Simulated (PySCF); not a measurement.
Gas-phase reaction: 2 C2F5 ⇌ 2 C2F4 + F2

Energies from PySCF, thermal terms from the rigid-rotor harmonic-oscillator model, ideal gas at 1 bar. † marks an energy on the PBE0/def2-TZVP geometry and frequencies; other levels use their own. 6-31G* has spherical d functions here. Open shells (unrestricted): C2F5 (multiplicity 2); the rest are closed-shell singlets. B3LYP is the form with VWN-RPA correlation. C2F5: computed as isolated molecules; such fragments, hydroxides, amides, oligomers or adducts are transient or little studied in the gas.

| level | ΔH°(298 K), kJ |
|---|---|
| B3LYP/6-31G* | ? |
| BLYP/def2-TZVP† | ? |
| HF/6-31G* | 657 |
| M06-2X/def2-TZVP† | 480 |
| PBE/def2-TZVP† | 417 |
| PBE0/def2-QZVP† | 472 |
| PBE0/def2-SVP† | ? |
| r2SCAN/def2-TZVP† | 495 |
| LDA/def2-TZVP† | 456 |
| ωB97M-V/def2-TZVP† | 460 |
| ωB97X-V/def2-TZVP† | ? |

Q: Some entries are withheld; supply them.

A: 
- B3LYP/6-31G*, ΔH°(298 K), kJ: 466
- BLYP/def2-TZVP†, ΔH°(298 K), kJ: 385
- PBE0/def2-SVP†, ΔH°(298 K), kJ: 507
- ωB97X-V/def2-TZVP†, ΔH°(298 K), kJ: 480
